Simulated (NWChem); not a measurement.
```
              SMILES  formula       geometry optimised at
-  -----------------  -------  --------------------------
A        F/C(=C\C)Cl  C3H4ClF  B3LYP/6-31G* (spherical d)
B        [CH3][HfH3]    CH6Hf               PBE0/def2-SVP
C       [O]=[Zr]=[O]     ZrO2               PBE0/def2-SVP
D  [F][Al]([CH3])[F]  CH3AlF2               PBE0/def2-SVP
```

Problem. Rank by dipole moment, lowest first, as NWChem gives it at TPSSh/def2-SVP; def2 core potentials past Kr.

Solution. B (1.15 D), A (1.68 D), D (2.19 D), C (7.61 D)
